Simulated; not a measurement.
# Sc2NO2 MXene monolayer in a perpendicular field, part 2 of 2

What dipole does a perpendicular field induce in the Sc2NO2 MXene monolayer? A positive field points along +c.

Plane-wave DFT, PBE-D3(BJ), built-in PAW.

So far. Step 2 (Relaxing the slab): The lattice constant a goes from 3.155 to 3.228 Å.

## 3. Single point, field 0

A sawtooth potential applies the field, turning back in the middle of the vacuum. With the dipole correction the typed value is the field outside the slab. The induced dipole is small, so the SCF threshold is tight.

The cell differs from the one that the last finished run ended in (c 40.822 → 22.406 Å).

input.yaml

```yaml
crystal:
  lattice:
    - [3.2276002376, 0.0, 0.0]
    - [-1.6138001188, 2.795183799, 0.0]
    - [0.0, 0.0, 22.4055281152]
  atoms:
    - { symbol: O, position: [0.3333333333, 0.6666666667, 0.4016865817] }
    - { symbol: Sc, position: [0.6666666667, 0.3333333333, 0.4370347773] }
    - { symbol: "N", position: [0.0, 0.0, 0.5] }
    - { symbol: Sc, position: [0.3333333333, 0.6666666667, 0.5629652227] }
    - { symbol: O, position: [0.6666666667, 0.3333333333, 0.5983134183] }
kpoints:
  mp_grid: { grid: [18, 18, 1] }
  band_path:
    path: [[0, 0, 0], [0.5, 0, 0], [0.33333333, 0.33333333, 0], [0, 0, 0]]
    npoints: 16
hamiltonian:
  xc: pbe
  dispersion: d3bj
scf:
  occupations: { method: fermi_dirac, width: 0.02585 }
  convergence: { dr2_threshold: 1.0e-10 }
efield:
  axis: 3
  dipole_correction: true
  ramp_position: 0.97
  ramp_width: 0.06
  amplitude: 0
output:
  dos: { projected: true, e_range: [-6, 5] }
  write_potential: true
  write_density: true
  volumetric_format: npy
  elf: true
```

Command:

```bash
$ dft run input.yaml --threads 2 --pin off --max-ram 3072MiB --backend cpu --events-out ev --progress --plain --runs-dir out
```

Numbers of over 12 decimals in the logs are rounded to 6 here.

Log:

```text
[...]
Crystal: 5 atoms, lattice volume = 202.137 Å³
Basis set: ecut = 420 eV, 4011 PW (Γ)
Bands: 25, of which v1, the nominal top of the filled ones, is band 20 counted from 1 (19 counted from 0)
Symmetry: 6 space group operations
k-points: 37 of 324 (time reversal used)
[...]
SCF iter   1: F=—  HF=-5798.247767 eV  |F-HF|=—  |Δ(HF+E_count)|=         —  Δρ=4.10e-3  dr2=2.19e-2  ethr=1.77e-3  p=0.000 e·Å  D=7.55e-14 V/Å  ΔV_dip=-0.00 eV  dr2_dipole=3.14e-10  V_vac-E_F(+/−)=7.29/7.29 eV  ⟨swp⟩=6.4  Hψ=4344  notcnv=0
efield: sawtooth ramp at fractional position 0.9700 (set: `efield.ramp_position`, or a place that a band, a saddle search or an elastic batch's reference lends), width 0.0600; the density the first Hamiltonian is built on has a dipole p = 0.000 e·Å; the dipole correction subtracts the counter field D = 7.55e-14 V/Å, which shifts the + side's vacuum level by -0.00 eV against the − side's; the planar-averaged density in the ramp window peaks in size at 4.2e-6 e/Å³
[...]
SCF iter   2: F=—  HF=-5798.248009 eV  |F-HF|=—  |Δ(HF+E_count)|=   2.42e-4  Δρ=1.84e-3  dr2=3.45e-3  ethr=5.61e-5  p=0.000 e·Å  D=1.46e-7 V/Å  ΔV_dip=-0.00 eV  dr2_dipole=1.00e-12  V_vac-E_F(+/−)=7.30/7.30 eV  ⟨swp⟩=2.9  Hψ=1879  notcnv=0  defer=37
[...]
SCF iter  10: F=-5798.247229 eV  HF=-5798.247229 eV  |F-HF|=9.09e-12  |Δ(HF+E_count)|=  4.00e-11  Δρ=1.60e-7  dr2=3.80e-11  ethr=1.00e-12  p=0.000 e·Å  D=1.83e-9 V/Å  ΔV_dip=-0.00 eV  dr2_dipole=6.44e-17  V_vac-E_F(+/−)=7.31/7.31 eV  ⟨swp⟩=8.6  Hψ=3781  notcnv=0
SCF 1 converged in 10 iterations: F = -5798.247229 eV  dr2 = 3.80e-11
[...]
NSCF: frozen V_eff on 49 k-points
efield: sawtooth ramp at fractional position 0.9700 (kept from the solve that this one continues, or follows in the run), width 0.0600; the density the first Hamiltonian is built on has a dipole p = 0.000 e·Å; the dipole correction subtracts the counter field D = 1.83e-9 V/Å, which shifts the + side's vacuum level by -0.00 eV against the − side's; the planar-averaged density in the ramp window peaks in size at 1.6e-6 e/Å³
[...]
SCF converged after 10 iterations
Free energy (F): -5798.247229 eV
[...]
Internal energy: -5798.240382 eV  (E = F + TS)
E sigma→0 (E₀):  -5798.243806 eV
Entropy (-TS):   -0.006847 eV (-1.369 meV/atom)
Fermi energy:    -2.653492 eV
Dipole field:    D = -0.000000 V/Å  (p = -0.000000 e·Å, saw-weighted, corrected)
Work function:   Φ+ = 7.3109 eV   Φ− = 7.3110 eV
Levels:          The Fermi level and band energies are counted from a zero that moves with the ramp; work functions are not
[...]
--- Band table (eV; the first three rows and the last of 37) ---
  k-point 0: bands = [... 16 lower, -4.5727, -2.7070, -2.0596, -2.0596, 1.9512, 1.9512, 2.1225, 2.7527, ... 1 higher]
  k-point 1: bands = [... 16 lower, -4.5376, -2.6511, -2.2111, -2.1146, 1.9580, 2.0216, 2.0830, 2.7466, ... 1 higher]
  k-point 2: bands = [... 16 lower, -4.4487, -2.6255, -2.5040, -2.2613, 1.8274, 2.1699, 2.2082, 2.7410, ... 1 higher]
  k-point 36: bands = [... 16 lower, -4.2392, -4.0403, -3.2202, -3.2202, 1.8987, 2.5294, 2.5294, 2.8097, ... 1 higher]
```

The job ended after 12 s (2 threads of Intel Xeon Platinum 8488C (Sapphire Rapids), shared host; peak memory 0.56 GiB).

The column dr2 measures how far the density is from self-consistency, as an energy; F and HF (Harris–Foulkes) agree once it is small.

Numbers from this step:

```
energy at zero smearing   : -5798.2438 eV
work function, upper face : 7.311 eV
dipole along the normal   : -9.96e-9 e·Å
```

Running mean over a fixed 2.5 Å (it still follows the layers) of the planar mean; the ramp of the sawtooth is left out. Table of electron's electrostatic potential energy less the Fermi level by z:

```csv
z (Å),electron's electrostatic potential energy less the Fermi level (eV)
3,7.31
4,7.31
5,7.31
6,7.30
7,7.09
8,3.16
9,-3.76
10,-6.87
11,-4.96
12,-6.52
13,-5.36
14,0.218
15,6.29
16,7.28
17,7.31
18,7.31
19,7.31
```

The density of states has structure finer than the step of the table below, so its rows give means over 0.2 eV, whole bins alone (the curve runs from -6 to 1.99 eV). Peaks (eV: height): -3.13: 12.1, -2.58: 13.6, -2.50: 12.0, -2.36: 15.4, -1.84: 16.1, -0.60: 14.8, -0.46: 20.8.

The density of states by energy, zero at the Fermi level; means over each step:

```csv
energy (eV),density of states (states/eV a cell)
-3.8,0
-3.6,0.618
-3.4,1.35
-3.2,4.76
-3.0,3.23
-2.8,1.84
-2.6,8.34
-2.4,9.95
-2.2,5.19
-2.0,7.23
-1.8,11.0
-1.6,5.70
-1.4,1.52
-1.2,0.413
-1.0,1.53
-0.8,5.62
-0.6,6.44
-0.4,7.72
-0.2,2.55
0.0,2.48
0.2,2.34
0.4,0.726
0.6,0.195
0.8,0
```

Projected DOS per atom over height of the atomic layer and energy from the Fermi level. Layers: O Sc N Sc O from below.

Values in states/eV, 22 rows by 5 columns, each cell a mean:
```
0.00 0.00 0.00 0.00 0.00
0.00 0.00 0.00 0.00 0.00
0.00 0.00 0.00 0.00 0.00
0.00 0.00 0.03 0.00 0.00
0.18 0.04 0.75 0.04 0.18
0.42 0.12 1.50 0.12 0.42
0.95 0.30 3.16 0.30 0.95
1.45 0.39 2.19 0.39 1.45
0.23 0.08 0.36 0.08 0.23
1.16 0.14 0.14 0.14 1.16
3.35 0.87 0.86 0.87 3.35
2.28 0.77 1.06 0.77 2.28
2.38 0.89 1.22 0.89 2.38
0.54 0.31 0.68 0.31 0.54
0.67 0.42 0.82 0.42 0.67
0.09 0.07 0.15 0.07 0.09
0.00 0.00 0.00 0.00 0.00
0.00 0.00 0.00 0.00 0.00
0.00 0.00 0.00 0.00 0.00
0.00 0.00 0.00 0.00 0.00
0.00 0.00 0.00 0.00 0.00
0.00 0.00 0.00 0.00 0.00
```
Columns: height of the atomic layer (Å) from 9 to 13.4 (not evenly spaced); rows upwards: energy from the Fermi level (eV) from -5.96 to 1.96.

The electronic bands at the labelled points (eV, zero at the Fermi level):

```csv
point,band 17,band 18,band 19,band 20,band 21,band 22,band 23,band 24
Γ,-1.92,-0.05,0.59,0.59,4.60,4.60,4.78,5.41
halfway,-1.73,-0.81,-0.11,0.11,4.22,5.16,5.34,5.69
M,-1.34,-0.91,-0.47,-0.46,4.22,5.48,5.70,5.71
halfway,-1.62,-0.98,-0.61,-0.47,4.47,5.34,5.36,5.52
K,-1.59,-1.39,-0.57,-0.57,4.55,5.18,5.18,5.46
halfway,-1.85,-0.74,-0.39,0.02,4.30,5.17,5.52,5.72
Γ,-1.92,-0.05,0.59,0.59,4.60,4.60,4.78,5.41
```

ELF in the ca plane at fractional y = 0.333, with atoms of Sc and O within 0.2 Å of it. It is the smooth field of the valence electrons, not physical close to the nuclei.

Ten even steps from '0' (0.00) to '9' (0.81), each cell a mean:
```
00000000000000011114552243113799742000000000
00000000000000000058686111138989963100000000
00000000000000000177267100159859973100000000
00000000000000000048785111137999963100000000
00000000000000012223441253113688641000000000
00000000000000135663113685111122210000000000
00000000000000136886214886223100000000000000
00000000000000125652112675111123210000000000
```
Columns run along c (16.0 Å, from fractional 0.11 to 0.83 of the cell), rows up along a (3.2 Å). Atoms in or near the plane, at fractional coordinates: Sc at (0.44, 0.67), O at (0.60, 0.67).

Electrostatic potential energy in the ca plane at fractional y = 0.333, with atoms of Sc and O within 0.2 Å of it. With pseudopotentials it is smooth inside the atoms' cores, unlike the true potential.

Ten even steps from '0' (-41 eV) to '9' (5 eV), each cell a mean:
```
99999999999999999875346899888778999999999999
99999999999999999740004789997203899999999999
99999999999999998730002689996000799999999999
99999999999999999851014789987314999999999999
99999999999999999875457899888778999999999999
99999999999999999988888888876789999999999999
99999999999999999998889888766689999999999999
99999999999999999988788888876789999999999999
```
Columns run along c (16.0 Å, from fractional 0.11 to 0.83 of the cell; values clipped at the 3rd and 97th percentile), rows up along a (3.2 Å). Atoms in or near the plane, at fractional coordinates: Sc at (0.44, 0.67), O at (0.60, 0.67).

Valence density in the ca plane at fractional y = 0.333, with atoms of Sc and O within 0.2 Å of it. It is the smooth field of the valence electrons, not physical close to the nuclei.

Ten steps, logarithmic in the rise over the least value, from '0' (0.0 e/Å³) to '9' (7.2 e/Å³), each cell a mean:
```
00000000000000001235653222223554310000000000
00000000000000000258986311135787420000000000
00000000000000000269997311136898520000000000
00000000000000000258986221135787420000000000
00000000000000001235653222223454210000000000
00000000000000002333322333333322100000000000
00000000000000012343223344344321000000000000
00000000000000001333322333333322100000000000
```
Columns run along c (16.0 Å, from fractional 0.11 to 0.83 of the cell), rows up along a (3.2 Å). Atoms in or near the plane, at fractional coordinates: Sc at (0.44, 0.67), O at (0.60, 0.67).

The work function of the upper face is 7.31 eV.

## 4. Single point, field 0.1 V/Å

input.yaml: that of step 3 with these lines changed.

```diff
@@ -27,5 +27,4 @@
   ramp_width: 0.06
-  amplitude: 0
+  amplitude: 0.1
 output:
-  dos: { projected: true, e_range: [-6, 5] }
   write_potential: true
@@ -33,2 +32 @@
   volumetric_format: npy
-  elf: true
```

Log:

```text
[...]
Crystal: 5 atoms, lattice volume = 202.137 Å³
Basis set: ecut = 420 eV, 4011 PW (Γ)
Bands: 25, of which v1, the nominal top of the filled ones, is band 20 counted from 1 (19 counted from 0)
Symmetry: 6 space group operations
k-points: 37 of 324 (time reversal used)
[...]
k-point 0: bands = [... 16 lower, -4.5728, -2.7071, -2.0598, -2.0598, 1.9508, 1.9508, 2.1222, 2.7527, ... 1 higher]
  k-point 1: bands = [... 16 lower, -4.5377, -2.6512, -2.2112, -2.1147, 1.9574, 2.0212, 2.0829, 2.7465, ... 1 higher]
  k-point 2: bands = [... 16 lower, -4.4488, -2.6256, -2.5041, -2.2615, 1.8269, 2.1697, 2.2077, 2.7410, ... 1 higher]
  k-point 36: bands = [... 16 lower, -4.2305, -4.0404, -3.2309, -3.2097, 1.8984, 2.5138, 2.5445, 2.8096, ... 1 higher]
[key lines of the parts left out:]
SCF converged after 15 iterations
Free energy (F): -5798.248593 eV
Fermi energy:    -2.653639 eV
Dipole field:    D = 0.024424 V/Å  (p = 0.027284 e·Å, saw-weighted, corrected)
```

The job ended after 13 s (2 threads; peak memory 0.55 GiB).

The dipole is 0.0273 e·Å.

## 5. Atoms held, field -0.1 V/Å

input.yaml: that of step 4 with these lines changed.

```diff
@@ -27,3 +27,3 @@
   ramp_width: 0.06
-  amplitude: 0.1
+  amplitude: -0.1
 output:
```

Log:

```text
[...]
Crystal: 5 atoms, lattice volume = 202.137 Å³
Basis set: ecut = 420 eV, 4011 PW (Γ)
Bands: 25, of which v1, the nominal top of the filled ones, is band 20 counted from 1 (19 counted from 0)
Symmetry: 6 space group operations
k-points: 37 of 324 (time reversal used)
[...]
k-point 0: bands = [... 16 lower, -4.5728, -2.7071, -2.0598, -2.0598, 1.9508, 1.9508, 2.1222, 2.7527, ... 1 higher]
  k-point 1: bands = [... 16 lower, -4.5377, -2.6512, -2.2112, -2.1147, 1.9574, 2.0212, 2.0829, 2.7465, ... 1 higher]
  k-point 2: bands = [... 16 lower, -4.4488, -2.6256, -2.5041, -2.2615, 1.8269, 2.1697, 2.2077, 2.7410, ... 1 higher]
  k-point 36: bands = [... 16 lower, -4.2305, -4.0404, -3.2309, -3.2097, 1.8984, 2.5138, 2.5445, 2.8096, ... 1 higher]
[key lines of the parts left out:]
SCF converged after 15 iterations
Free energy (F): -5798.248593 eV
Fermi energy:    -2.653639 eV
Dipole field:    D = -0.024424 V/Å  (p = -0.027284 e·Å, saw-weighted, corrected)
```

The job ended after 13 s (2 threads; peak memory 0.55 GiB).

The dipole is -0.0273 e·Å.

## 6. Response, atoms held

This step: plane-wave DFT, PBE-D3(BJ), built-in PAW; response to a field along the normal, atoms held.

The dipoles give the slope, and the difference of two potentials shows where the field is screened.

Numbers from this step:

| Item | Value |
| --- | --- |
| equivalent conductor thickness p/(ε₀AE) | 5.472 Å |
| distance between the outer atoms | 4.406 Å |

The dipole of the cell by applied field:

```csv
applied field (V/Å),dipole of the cell (e·Å)
-0.1000,-0.0273
0.0000,0
0.1000,0.0273
```

Local field over the applied field, running mean. From the potentials at -0.1 and 0.1 V/Å; running mean over 2.5 Å. Table of local field over applied field by z:

```csv
z (Å),local field over applied field
4.03,1.000
4.48,1.000
4.78,1.000
5.23,0.999
5.53,0.997
5.97,0.991
6.42,0.974
6.72,0.949
7.17,0.877
7.47,0.800
7.92,0.660
8.36,0.501
8.66,0.395
9.11,0.257
9.41,0.185
9.86,0.111
10.31,0.0765
10.61,0.0702
11.05,0.0777
11.35,0.0777
11.80,0.0702
12.10,0.0765
12.55,0.111
13.00,0.185
13.29,0.257
13.74,0.395
14.04,0.501
14.49,0.660
14.94,0.800
15.24,0.877
15.68,0.949
15.98,0.974
16.43,0.991
16.88,0.997
17.18,0.999
17.63,1.000
17.92,1.000
18.37,1.000
```

The induced electron density oscillates, so the rows of the table below give means over windows of 0.5 Å about each position, cut where the curve ends. Its maxima inside the range that stand out by 2 % of the span (Å: e/Å³ per V/Å): 8.36: 0.00385, 9.26: 0.00191, 10.75: 6.8e-4, 12.40: 7.2e-4, 13.44: -0.00116. Its minima: 8.96: 0.00116, 10.01: -7.2e-4, 11.65: -6.8e-4, 13.14: -0.00191, 14.04: -0.00385.

Electrons, planar mean, per unit field. The induced electron density by z; means over each step:

z (Å), induced electron density (e/Å³ per V/Å) and a bar from the least value:
```
      4.5    0.00000 ################
      5.0    0.00000 ################
      5.5    0.00001 ################
      6.0    0.00004 ################
      6.5    0.00014 ################
      7.0    0.00046 ##################
      7.5    0.00128 #####################
      8.0    0.00290 ############################
      8.5    0.00328 ##############################
      9.0    0.00159 #######################
      9.5    0.00081 ###################
     10.0   -0.00055 #############
     10.5    0.00023 #################
     11.0    0.00038 #################
     11.5   -0.00050 #############
     12.0   -0.00004 ###############
     12.5    0.00050 ##################
     13.0   -0.00116 ##########
     13.5   -0.00168 ########
     14.0   -0.00353 
     14.5   -0.00257 ####
     15.0   -0.00108 ###########
     15.5   -0.00036 ##############
     16.0   -0.00011 ###############
     16.5   -0.00003 ###############
     17.0   -0.00001 ################
     17.5    0.00000 ################
     18.0    0.00000 ################
```

By hand: between -0.1 and 0.1 V/Å the dipole changes by 0.05457 e·Å, a slope of 0.2728 e·Å²/V. A perfect conductor of thickness t has p = ε₀AEt, so t = 180.95 × 0.2728 / 9.022 = 5.47 Å (e/ε₀ = 180.95 V·Å, A in Å²).

The induced dipole is that of a conductor 5.47 Å thick.

## 7. What came out

| Quantity | Value |
| --- | --- |
| gap without field | none |
| work function, upper face | 7.31 eV |
| equivalent conductor thickness, atoms held | 5.47 Å |

**Reading.** The induced dipole equals that of a perfect conductor 5.47 Å thick, while the outer atoms lie 4.41 Å apart. There is no gap over 0.03 eV, with or without the field. The first relaxation ran with spin and lost its moment, and the later runs have none; other magnetic states were not tried. The MXene's terminations sit over the metal atoms of its far layer; the site over carbon or nitrogen, which some compounds prefer, was not run.

[Logs are printed without paths, hosts, clocks, repeated set-up lines and the standing remarks that a program may print on its own settings, such as how far it seeks lower states.]

[Hosts, paths, dates, database ids (printed as entryN), source tags and the programs' standing remarks are cut or masked in the printed files.]

[Maps of the electrostatic potential energy from the program leave out the sawtooth potential of an applied field or a dipole correction, so their vacuum need not be flat; planar profiles and work functions include it.]

[The density of states shown here was stored with 400 of the rows of the run's finer table, so its peaks can read low, often by over a quarter, or be missed, and its means over a window can be off by a tenth or more.]
